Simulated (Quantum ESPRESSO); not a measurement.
Cs3SbI6, space group Fm-3m (No. 225):

```xyz
10
Lattice="0.0000 6.6581 6.6581 6.6581 0.0000 6.6581 6.6581 6.6581 0.0000" Properties=species:S:1:pos:R:3 pbc="T T T"
Cs     9.9872     9.9872     9.9872
Cs     3.3291     3.3291     3.3291
Cs     6.6581     6.6581     6.6581
Sb     0.0000     0.0000     0.0000
I      3.0318     6.6581     6.6581
I     10.2844     6.6581     6.6581
I      6.6581     3.0318     6.6581
I      6.6581    10.2844     6.6581
I      6.6581     6.6581     3.0318
I      6.6581     6.6581    10.2844
```
The cell comes from the Materials Project (a computed structure). It is Cs3SbI6 in Fm-3m; whether this form has been observed was not checked. Stability against distortions was not tested.

```json
[
 {"site": "Cs1", "Wyckoff letter": "c", "site symmetry": "-43m"},
 {"site": "Cs2", "Wyckoff letter": "b", "site symmetry": "m-3m"},
 {"site": "Sb", "Wyckoff letter": "a", "site symmetry": "m-3m"},
 {"site": "I", "Wyckoff letter": "e", "site symmetry": "4mm"}
]
```

Cores are frozen. I had no test against all-electron runs. Spin–orbit coupling is left out, a limit on I.

Question: Where does symmetry force the field gradient to vanish or to be axial, and what does PBE PAW (JTH datasets; density from pw.x of a modified build of Quantum ESPRESSO, gradients reconstructed from it by a script) give?

Answer: 
| site | by symmetry | Vzz (a.u.) | η_Q |
|---|---|---|---|
| Cs1 | vanishes (cubic site) | 0 | – |
| Cs2 | vanishes (cubic site) | 0 | – |
| Sb | vanishes (cubic site) | 0 | – |
| I | axial, η = 0 (an axis of order 3 or more) | 3.847 | 0.00 |
